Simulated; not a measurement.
# Ga2Ag (built on the sites of a database entry of Al2Cu): following an unstable mode

Wanted: the energy along a soft mode of Ga2Ag (built on the sites of a database entry of Al2Cu) and the structure at the end.

Main program and level: unnamed code; DFT PBEsol, scalar-relativistic, plane waves, PAW.

The structure was built from a prototype and need not be the compound's stable phase.

## 1. The starting structure

Symmetry: P4/mmm, No. 123, tetragonal system. Conventional cell: a = 3.747 Å, b = 3.747 Å, c = 4.055 Å, α = 90.00°, β = 90.00°, γ = 90.00°. Nearest to Ga lie 4 Ga at 2.65 Å and 4 Ag at 2.76 Å. Nearest to Ag lie 8 Ga at 2.76 Å. Farther neighbours are not listed.

Coordinates:

```cif
data_structure
_symmetry_space_group_name_H-M 'P 1'
_symmetry_Int_Tables_number 1
_cell_length_a 3.7472
_cell_length_b 3.7472
_cell_length_c 4.0550
_cell_angle_alpha 90.000
_cell_angle_beta 90.000
_cell_angle_gamma 90.000
_cell_volume 56.94
loop_
_atom_site_label
_atom_site_type_symbol
_atom_site_fract_x
_atom_site_fract_y
_atom_site_fract_z
_atom_site_occupancy
Ga1 Ga 0.50000 0.00000 0.50000 1
Ga2 Ga 0.00000 0.50000 0.50000 1
Ag3 Ag 0.00000 0.00000 0.00000 1
```

## 2. Phonons on a q mesh

The cell comes from relaxations at this level that are not shown. Stability and thermal properties need the whole zone. Linear response on a 2×2×2 q mesh gives force constants as far as a supercell of that size would.

File input.yaml:

```yaml
crystal:
  lattice:
    - [3.7472114224, 0.0, 0.0]
    - [0.0, 3.7472114224, 0.0]
    - [0.0, 0.0, 4.0549705113]
  atoms:
    - { symbol: Ga, position: [0.5, 0.0, 0.5] }
    - { symbol: Ga, position: [0.0, 0.5, 0.5] }
    - { symbol: Ag, position: [0.0, 0.0, 0.0] }
kpoints:
  mp_grid: { grid: [12, 12, 16] }
hamiltonian:
  xc: pbesol
scf:
  occupations: { method: methfessel_paxton, width: 0.2 }
output:
  eigenvalues: true
phonons:
  method: dfpt
  qmesh: [2, 2, 2]
  temperatures: { t_max: 1000, t_step: 50 }
  qpath:
    path:
      - [[0.0, 0.0, 0.0], [0.0, 0.5, 0.0], [0.5, 0.5, 0.0], [0.0, 0.0, 0.0], [0.0, 0.0, 0.5], [0.0, 0.5, 0.5], [0.5, 0.5, 0.5], [0.0, 0.0, 0.5]]
      - [[0.0, 0.5, 0.0], [0.0, 0.5, 0.5]]
      - [[0.5, 0.5, 0.0], [0.5, 0.5, 0.5]]
    npoints: 10
```

On the command line:

```
dft run input.yaml --threads 8 --pin off --max-ram 14336MiB --backend cpu --events-out ev --progress --plain --runs-dir out
```

Numbers of over 12 decimals in the logs are rounded to 6 here.

What it wrote:

```text
Engine: dft, x86_64-unknown-linux-gnu
Pseudopotentials: kind: paw
Pseudopotential: Ga, paw, valence charge 13, recommended cutoff 420 eV (normal), Ga.paw
Pseudopotential: Ag, paw, valence charge 19, recommended cutoff 420 eV (normal), Ag.paw
Functional definition: PBEsol
  exchange = pbesol_x
  correlation = pbesol_c
Crystal: 3 atoms, lattice volume = 56.938 Å³
Basis set: ecut = 420 eV, 1101 PW (Γ), exchange–correlation on 54×54×60 points (8 copies of the dense FFT grid, shifted against one another)
Bands: 27, of which v1, the nominal top of the filled ones, is band 23 counted from 1 (22 counted from 0)
Symmetry: 16 space group operations
k-points: 252 of 2304
Non-local potential: Ga, projectors of the file, l = 0: 2, l = 1: 2, l = 2: 3, l = 3: 1
Non-local potential: Ag, projectors of the file, l = 0: 3, l = 1: 2, l = 2: 2, l = 3: 1
PAW form: soft (Blöchl's): semilocal exchange-correlation on the pseudo side does not see the compensation charge
PAW frozen core: Ga, regenerated for the run's functional, and the local potential with it (the file was generated under x = pbe(κ = 0.804, μ = 0.219515), c = pbe(β = 0.066725))
PAW frozen core: Ag, regenerated for the run's functional, and the local potential with it (the file was generated under x = pbe(κ = 0.804, μ = 0.219515), c = pbe(β = 0.066725))
PAW one-centre angular grid: Ga, 590 points (default); XC on 64 Gauss nodes
PAW one-centre angular grid: Ag, 590 points (default); XC on 64 Gauss nodes
Initial density: superposition of atomic densities (neutral atoms: chi_scale 0, normalization atom), corrected by the library's trained network
Initial wavefunctions: pseudopotential atomic-orbital guess
Functional: x = pbesol(κ = 0.804, μ = 0.123457), c = pbesol(β = 0.046)
SCF iter   1: F=—  HF=-15008.280640 eV  |F-HF|=—  |Δ(HF+E_count)|=         —  Δρ=5.87e-3  dr2=1.92e-2  ethr=1.77e-3  ⟨swp⟩=4.5  Hψ=23765  notcnv=0
preconditioner: auto → LDOS  [metal: Δε(μ)=0.030 eV  Ē_g=14.144 eV  σ=0.200 eV  W_gap=0.13  n_scr=18 (ndim 8)  ℏωp=29.9 eV  f_vac=0.038  D(μ)=0.99/eV (n_scr^D=6)  β→1.0]
SCF iter   2: F=—  HF=-15008.285102 eV  |F-HF|=—  |Δ(HF+E_count)|=   4.46e-3  S|Δr|=    0.00e0  Δρ=7.65e-3  dr2=2.71e-2  ethr=4.26e-5  ⟨swp⟩=2.0  Hψ=14506  notcnv=0
SCF iter   3: F=—  HF=-15008.275904 eV  |F-HF|=—  |Δ(HF+E_count)|=   9.20e-3  S|Δr|=    0.00e0  Δρ=5.70e-4  dr2=1.00e-4  ethr=4.26e-5  ⟨swp⟩=2.0  Hψ=12384  notcnv=0
SCF iter   4: F=—  HF=-15008.275843 eV  |F-HF|=—  |Δ(HF+E_count)|=   6.13e-5  S|Δr|=    0.00e0  Δρ=2.60e-4  dr2=2.79e-5  ethr=2.23e-7  ⟨swp⟩=2.0  Hψ=11477  notcnv=0
SCF iter   5: F=—  HF=-15008.275822 eV  |F-HF|=—  |Δ(HF+E_count)|=   2.09e-5  S|Δr|=    0.00e0  Δρ=2.62e-5  dr2=3.38e-7  ethr=6.19e-8  ⟨swp⟩=2.0  Hψ=11402  notcnv=0
SCF iter   6: F=—  HF=-15008.275818 eV  |F-HF|=—  |Δ(HF+E_count)|=   4.04e-6  S|Δr|=    0.00e0  Δρ=3.74e-6  dr2=6.80e-9  ethr=7.52e-10  ⟨swp⟩=2.0  Hψ=11871  notcnv=0
SCF iter   7: F=—  HF=-15008.275818 eV  |F-HF|=—  |Δ(HF+E_count)|=   1.62e-9  S|Δr|=    0.00e0  Δρ=4.27e-7  dr2=6.19e-11  ethr=1.51e-11  ⟨swp⟩=2.0  Hψ=11934  notcnv=0
SCF iter   8: F=-15008.275818 eV  HF=-15008.275818 eV  |F-HF|=0.00e0  |Δ(HF+E_count)|=  5.09e-11  S|Δr|=    0.00e0  Δρ=2.39e-8  dr2=3.20e-13  ethr=1.00e-12  ⟨swp⟩=6.5  Hψ=32103  notcnv=0
SCF 1 converged in 8 iterations: F = -15008.275818 eV  dr2 = 3.20e-13
  greatest PAW one-centre occupation: 1.001 electrons in one spin orbital (limit 2), on the Ag atom at site 2 (counted from 0), in its partial waves of l = 0
phonons: the bands overlap, so this run is a metal and interpolates without the dipole-dipole term. If the crystal is really an insulator or semiconductor, its LO-TO splitting is missing
NSCF: frozen V_eff on 252 k-points
NSCF: frozen V_eff on 441 k-points
DFPT response loops at q = (0, 0, 0) (fractional): preconditioner auto → Kerker (q_TF=auto, 2.623 Å⁻¹) (partly filled bands, converged f_vac=0.037); β = 1.00, the filter's whole step (`scf.mixing.beta` (0.50) is not read by the response loops under this deck's `scf.mixing.preconditioner`; to damp them name `kerker` or `kerker_dos`, under which they read `scf.mixing.beta`, and type it under 1.00, their step now; both keys bind the ground state too); Broyden in place of MSR1
NSCF: frozen V_eff on 882 k-points
DFPT response loops at q = (0, 0, -0.5) (fractional): mixed as the last ones told, above
NSCF: frozen V_eff on 882 k-points
DFPT response loops at q = (0, -0.5, 0) (fractional): mixed as the last ones told, above
NSCF: frozen V_eff on 882 k-points
DFPT response loops at q = (0, -0.5, -0.5) (fractional): mixed as the last ones told, above
NSCF: frozen V_eff on 882 k-points
DFPT response loops at q = (-0.5, -0.5, 0) (fractional): mixed as the last ones told, above
NSCF: frozen V_eff on 882 k-points
DFPT response loops at q = (-0.5, -0.5, -0.5) (fractional): mixed as the last ones told, above
SCF converged after 8 iterations
Stability not checked: this state was not tested for a lower state beside it, because cold or Methfessel-Paxton smearing, or corrected tetrahedra, fill the levels in a way that the test cannot read (fill_not_monotonic; see scf.lower_state_search)
Free energy (F): -15008.275818 eV
Harris-Foulkes:  -15008.275818 eV  (|F-HF|=0.00e0)
Internal energy: -15008.278035 eV  (E = F + TS)
E sigma→0 (E₀):  -15008.276372 eV
Entropy (-TS):   0.002217 eV (0.739 meV/atom)
Fermi energy:    11.227465 eV
--- Per-component energies (eV) ---
  E_band       = -391.418952
  E_kinetic    = 758.477485
  E_local      = -6439.437681  (includes V_loc(G=0)·N_el)
  E_nonlocal   = 929.584515
  E_hartree    = 2967.989738
  E_xc         = -321.701089
  E_vxc        = -351.606092  (∫ρ·V_xc dr)
  E_paw        = -7727.990596  (= ΣΔE_a)
  E_vpaw       = -1224.416718  (= ΣTr[D̂ρ^β])
  E_aug_tail   = 0.000076  (compensation charges beyond the density's cutoff)
  E_ewald      = -5177.249177
  E_core_change = 2.048695  (= ΣΔE_core)
  E_smearing   = 0.002217  (= −TS)
  E_closure    = 0.000000  (closes the sum)
  Σ components = -15008.275818   (vs F -15008.275818, Δ=0.00e0)
--- Band table (eV; the first three rows and the last of 252) ---
  k-point 0: bands = [... 19 lower, 6.7668, 10.3687, 10.9659, 10.9659, 12.7559, 13.4756, 16.8128, 18.3384]
  k-point 1: bands = [... 19 lower, 6.7668, 10.0306, 11.0292, 11.0292, 12.7404, 13.8577, 16.8455, 18.2830]
  k-point 2: bands = [... 19 lower, 6.7668, 9.3065, 11.2110, 11.2110, 12.6957, 14.6856, 16.9732, 18.1353]
  k-point 251: bands = [... 19 lower, 7.2461, 8.5006, 9.4229, 9.4229, 10.5268, 10.5268, 12.0619, 15.8237]
--- Phonons (Γ-DFPT): 5 representative perturbations + reference (Σ response iterations 15) ---
  ASR residual: 7.681e-5 → 0.000e0 eV/Å²; symmetrization residual: 1.657e-5 eV/Å²
  ASR residual per site (eV/Å²): 1.29e-5 1.29e-5 7.68e-5
  Γ frequencies (cm⁻¹): 0.00 0.00 0.00 76.26 76.26 77.34 163.79 195.58 195.58
--- Phonons (arbitrary-q DFPT): 6 irreducible q on the 2×2×2 mesh ---
  q = [0.0000, 0.0000, 0.0000] (star 1, of the zone-centre solve; hermiticity 5.07e-6, symmetrization 5.75e-12): -0.00 0.00 0.00 76.26 76.26 77.34 163.79 195.58 195.58
  q = [0.0000, 0.0000, -0.5000] (star 1, 5 solved perturbations in 2016 linear systems a pass and spin channel, the states on 441 of 2304 k-point pairs; hermiticity 5.10e-7, symmetrization 1.11e-11): 53.47 53.47 70.07 70.07 71.83 126.40 127.87 182.86 182.86
  q = [0.0000, -0.5000, 0.0000] (star 2, 9 solved perturbations on 441 of 2304 k-point pairs; hermiticity 5.86e-6, symmetrization 1.26e-13): 50.44 50.59 51.39 87.16 106.50 110.13 146.22 155.18 157.10
  q = [0.0000, -0.5000, -0.5000] (star 2, 9 solved perturbations on 441 of 2304 k-point pairs; hermiticity 4.36e-6, symmetrization 2.22e-13): -47.60 59.03 90.00 106.89 109.01 114.32 126.25 142.58 184.87
  q = [-0.5000, -0.5000, 0.0000] (star 1, 5 solved perturbations in 2016 linear systems a pass and spin channel, the states on 441 of 2304 k-point pairs; hermiticity 1.11e-13, symmetrization 5.07e-12): -36.00 60.60 60.60 83.99 83.99 94.86 119.25 186.05 225.66
  q = [-0.5000, -0.5000, -0.5000] (star 1, 5 solved perturbations in 2016 linear systems a pass and spin channel, the states on 441 of 2304 k-point pairs; hermiticity 1.04e-6, symmetrization 9.58e-12): -39.40 -39.40 -33.57 96.73 97.92 122.45 122.45 186.50 238.75
  sum rule: each row above includes the acoustic sum rule's correction from the zone centre's row sums; it moved no ω² by more than (0.44 cm⁻¹)²
  mesh force constants: q→R imaginary residual 1.82e-17; ASR residual 7.681e-5 → 0.000e0 eV/Å²; symmetrization residual 7.105e-15 eV/Å²
  interpolated dispersion: 93 rows × 9 modes
  density of states and harmonic sums: on the 18×18×16 q-mesh, interpolated from the force constants of a 2×2×2 supercell (no non-analytic term)
  largest difference from the sums on the solved wave vectors: F 1.99e-1 eV, S 2.44e-4 and C_V 5.14e-5 eV/K
  zero-point energy: 0.055510 eV/cell   skipped modes (ω ≤ 0): 317, of them read as no rigid motion or as one in doubt: 314 (5.949e-1 modes/cell left out, lowest -47.60 cm⁻¹)   left out of the sums: 6.62e-2 of the cell's modes: C_V's classical limit lies that fraction below 3 k_B per atom; for a crystal, a wire or a layer, F and S can be off by more, and a phonons.interpolated_qmesh denser along its periods is the remedy for the sampling
```

Wall time 3.5 min (8 threads of Intel Xeon Platinum 8488C (Sapphire Rapids), shared host); peak memory 2.1 GiB; 26 min of CPU time.

Reading the cycles: dr2 is the Hartree energy of the density residual (eV), the measure of convergence; HF is the Harris–Foulkes estimate of the energy, which meets the free energy F at convergence.

Numbers from this step:

| Property | Result |
| --- | --- |
| volume per atom | 18.98 Å³ |
| gap on the k-mesh | 0 eV |
| sum-rule residual before enforcement | 7.68e-5 eV/Å² |
| lowest frequency on the path | -47.60 cm⁻¹ |
| point group | 4/mmm |
| highest frequency on the path or at a solved wavevector | 238.8 cm⁻¹ |
| highest optical mode at the zone centre (no LO-TO term) | 195.6 cm⁻¹ |
| lowest optical zone-centre mode | 76.26 cm⁻¹ |
| lowest mode on the q mesh (acoustic modes at Γ apart) | -47.6 cm⁻¹ |

Frequencies (cm⁻¹) solved at each irreducible wavevector; negative means imaginary. Frequencies by wavevector, by row:

```csv
q in reciprocal lattice units,star,mode 1,mode 2,mode 3,mode 4,mode 5,mode 6,mode 7,mode 8,mode 9
0 0 0,1,0,0,0,76.3,76.3,77.3,163.8,195.6,195.6
0 0 -0.5,1,53.5,53.5,70.1,70.1,71.8,126.4,127.9,182.9,182.9
0 -0.5 0,2,50.4,50.6,51.4,87.2,106.5,110.1,146.2,155.2,157.1
0 -0.5 -0.5,2,-47.6,59,90,106.9,109,114.3,126.2,142.6,184.9
-0.5 -0.5 0,1,-36,60.6,60.6,84,84,94.9,119.2,186.1,225.7
-0.5 -0.5 -0.5,1,-39.4,-39.4,-33.6,96.7,97.9,122.5,122.5,186.5,238.8
```

Interpolated from a 2×2×2 q mesh, rough between the solved points. Phonon branches along the path, in cm⁻¹:

```csv
point,branch 1,branch 2,branch 3,branch 4,branch 5,branch 6,branch 7,branch 8,branch 9
Γ,0,0,0,76,76,77,164,196,196
halfway,35,37,51,79,82,85,156,180,181
X,50,51,51,87,106,110,146,155,157
halfway,27,52,63,65,86,114,136,164,204
M,-36,61,61,84,84,95,119,186,226
halfway,-18,51,54,58,83,136,144,147,201
Γ,0,0,0,76,76,77,164,196,196
halfway,36,36,73,74,74,75,156,190,190
Z,54,54,70,70,72,126,128,183,183
halfway,11,65,72,76,98,122,128,168,184
R,-48,59,90,107,109,114,126,143,185
halfway,-44,29,43,94,113,116,124,165,218
A,-39,-39,-34,97,98,122,122,186,239
halfway,-17,30,38,98,110,126,136,146,207
Z,54,54,70,70,72,126,128,183,183
jump to X,50,51,51,87,106,110,146,155,157
halfway,-25,54,70,107,107,117,126,149,176
R,-48,59,90,107,109,114,126,143,185
jump to M,-36,61,61,84,84,95,119,186,226
halfway,-35,9,9,96,108,110,110,186,233
A,-39,-39,-34,97,98,122,122,186,239
```

The phonon branches as a text plot (rows in cm⁻¹):

```
    233 |                                   ****            *****
    221 |          ****                    *    **
    209 |        **    *                  *       *
    197 |*              *******          *         *
    185 | **    *  ***     *   **********    ***    **    *******
    173 |   *     *   **  *         **     **   *   *   **
    161 |*** *** *       *******      *   *      * *  **
    149 |   *****       **      *      *          *   *****
    137 |       ***    **        *      **        *    *   *
    125 |      **  * **           ********************  ****    *
    114 |     *  ** *  * *       *    ******    ***   **********
    102 |    ***   * **   *     *    ****  *********  ****** ****
     90 |   ************   *        * ******       ** **  ****
     78 |****   *  * ** ************ **              *   *
     66 |        *******  **     ******             **  *
     54 |   ******** ******      ***   ****        **********
     42 |  **   *        * *  * *         *       **  **
     30 | **     *        *    *    *      *      *          *
     18 |**                ****                  *
      6 |*                  **       *     *    *       *     *
     -6 |         *         *               *
    -18 |              *****                   ** *
    -30 |          * **                     ******       *   ****
    -42 |           *                 **********          ***   *
         Γ    X     M       Γ     Z     R    A       Z|X  R|M   A
```

Symmetry leaves 6 wavevectors to solve. The lowest mode among them, the acoustic zeros apart, lies at q = (0, -0.5, -0.5) and is imaginary, 47.6i cm⁻¹, so the energy falls along it.

## 3. The mode frozen in, largest atomic shift 0 Å

The mode followed lies at q = (-0.5, -0.5, -0.5) with frequency 39.4i cm⁻¹ and is 2-fold degenerate, one of the unstable modes though not the softest. At small amplitude the distorted cell has space group no. 69 by a symmetry search on the positions. The undistorted cell that holds it gives the zero of energy on the same k mesh.

System of this step: Ga2Ag (built on the sites of a database entry of Al2Cu). Symmetry: P4/mmm, No. 123, tetragonal system. The conventional cell has a = 3.747 Å, b = 3.747 Å, c = 4.055 Å, α = 90.00°, β = 90.00°, γ = 90.00°. Ga has 4 Ga at 2.65 Å and 4 Ag at 2.76 Å nearest. Nearest to Ag lie 8 Ga at 2.76 Å. Farther neighbours are not listed.

File input.yaml:

```yaml
crystal:
  lattice:
    - [-3.7472114224, -3.7472114224, 0.0]
    - [-3.7472114224, 3.7472114224, 0.0]
    - [-3.7472114224, 0.0, -4.0549705113]
  atoms:
    - { symbol: Ga, position: [0.5, 0.5, 0.5] }
    - { symbol: Ga, position: [0.0, 0.0, 0.5] }
    - { symbol: Ga, position: [0.0, 0.5, 0.5] }
    - { symbol: Ga, position: [0.5, 0.0, 0.5] }
    - { symbol: Ag, position: [0.5, 0.5, 0.0] }
    - { symbol: Ag, position: [1.0, 1.0, 0.0] }
kpoints:
  mp_grid: { grid: [10, 10, 10] }
hamiltonian:
  xc: pbesol
scf:
  occupations: { method: methfessel_paxton, width: 0.2 }
output:
  forces: true
  stress: true
  eigenvalues: true
```

What it wrote:

```text
[...]
Crystal: 6 atoms, lattice volume = 113.876 Å³
Basis set: ecut = 420 eV, 2229 PW (Γ), exchange–correlation on 72×72×80 points (8 copies of the dense FFT grid, shifted against one another)
Bands: 54, of which v1, the nominal top of the filled ones, is band 45 counted from 1 (44 counted from 0)
Symmetry: 32 space group operations
[...]
k-points: 102 of 1000
[...]
k-point 0: bands = [... 41 lower, 9.4231, 9.4231, 10.3692, 10.5273, 10.5273, 10.9657, 10.9657, 12.0630, ... 5 higher]
  k-point 1: bands = [... 41 lower, 8.8075, 8.8075, 9.6175, 11.1249, 11.1249, 11.2663, 11.2663, 12.3502, ... 5 higher]
  k-point 2: bands = [... 41 lower, 7.9526, 8.3447, 8.6894, 11.5541, 11.5541, 12.4899, 12.4899, 12.6119, ... 5 higher]
  k-point 101: bands = [... 41 lower, 7.0656, 9.7405, 10.8117, 11.0431, 12.3657, 14.2433, 14.9144, 15.1299, ... 5 higher]
[key lines of the parts left out:]
SCF converged after 6 iterations
Free energy (F): -30016.548185 eV
Fermi energy:    11.223404 eV
P = ⅓ Tr σ = 0.0112 GPa (0.112 kbar)
```

Wall time 2.6 s (8 threads); peak memory 0.93 GiB.

Numbers from this step:

```yaml
pressure: 0.01115 GPa
energy_from_the_undistorted_cell: 0 meV/atom
```

The run ends at a pressure of 0.01 GPa.

## 4. The mode frozen in, largest atomic shift 0.45 Å

The atoms are moved along the unstable eigenvector, the largest shift by 0.45 Å, with the cell fixed.

input.yaml, the sections that differ from step 3:

```yaml
crystal:
  lattice:
    - [-3.7472114224, -3.7472114224, 0.0]
    - [-3.7472114224, 3.7472114224, 0.0]
    - [-3.7472114224, 0.0, -4.0549705113]
  atoms:
    - { symbol: Ga, position: [0.4445125435, 0.4445125435, 0.6109749131] }
    - { symbol: Ga, position: [0.0554874565, 0.0554874565, 0.3890250869] }
    - { symbol: Ga, position: [0.0, 0.5, 0.5] }
    - { symbol: Ga, position: [0.5, 0.0, 0.5] }
    - { symbol: Ag, position: [0.5541949201, 0.5541949201, 0.0] }
    - { symbol: Ag, position: [0.9458050799, 0.9458050799, 0.0] }
# kpoints, hamiltonian, scf, output: as in step 3
```

What it wrote:

```text
[...]
Crystal: 6 atoms, lattice volume = 113.876 Å³
Basis set: ecut = 420 eV, 2229 PW (Γ), exchange–correlation on 72×72×80 points (8 copies of the dense FFT grid, shifted against one another)
Bands: 54, of which v1, the nominal top of the filled ones, is band 45 counted from 1 (44 counted from 0)
Symmetry: 8 space group operations
[...]
k-points: 171 of 1000
[...]
k-point 0: bands = [... 41 lower, 9.1007, 9.3527, 9.8837, 10.7811, 10.8869, 10.9225, 11.1543, 12.6625, ... 5 higher]
  k-point 1: bands = [... 41 lower, 8.9084, 8.9506, 9.9288, 10.5495, 11.2718, 11.2967, 11.4707, 12.7661, ... 5 higher]
  k-point 2: bands = [... 41 lower, 8.2203, 8.6311, 8.9305, 11.4497, 11.6840, 11.9401, 12.5854, 13.0858, ... 5 higher]
  k-point 170: bands = [... 41 lower, 8.1895, 8.6050, 9.1561, 12.9287, 13.9221, 14.7031, 14.7059, 15.0560, ... 5 higher]
[key lines of the parts left out:]
SCF converged after 7 iterations
Free energy (F): -30016.646375 eV
Fermi energy:    11.350177 eV
P = ⅓ Tr σ = -1.4872 GPa (-14.872 kbar)
```

The job ended after 5 s (8 threads; peak memory 1.1 GiB; 38 s of CPU time).

Numbers from this step:

```yaml
pressure: -1.487 GPa
energy_from_the_undistorted_cell: -16.25 meV/atom
```

The energy, extrapolated to zero smearing, is -16.25 meV/atom against the undistorted cell.

The run ends at a pressure of -1.49 GPa, with forces up to 0.030 eV/Å.

## 5. Energy along the mode, all amplitudes (two of the runs are shown above)

An imaginary frequency means negative curvature, so the energy should fall and then rise again as anharmonic terms take over.

This step gave:

- depth at the lowest point sampled: 16.25 meV/atom
- largest atomic shift at that point: 0.45 Å

The energy from the parent by largest atomic shift:

```csv
largest atomic shift (Å),energy from the parent (meV/atom)
0.000,0
0.040,-0.224
0.080,-0.908
0.140,-2.81
0.220,-6.74
0.320,-12.4
0.450,-16.2
0.600,-4.12
```

Displacement at unit largest shift by atom:

```csv
atom,x (Å),y (Å),z (Å),size
Ga1,0.00,0.00,-1.00,1.00
Ga2,0.00,0.00,1.00,1.00
Ga3,0.00,0.00,0.00,0.00
Ga4,0.00,0.00,0.00,0.00
Ag5,-0.90,0.00,0.00,0.90
Ag6,0.90,0.00,0.00,0.90
```

The lowest of the steps tried is at 0.45 Å, 16.2 meV/atom below the parent; the bottom of the well need not coincide with a step.

(Continued in part 2 of 2.)

[Logs are printed without paths, hosts, clocks, repeated set-up lines and the standing remarks that a program may print on its own settings, such as how far it seeks lower states.]

[Hosts, paths, dates, database ids (printed as entryN), source tags and the programs' standing remarks are cut or masked in the printed files.]
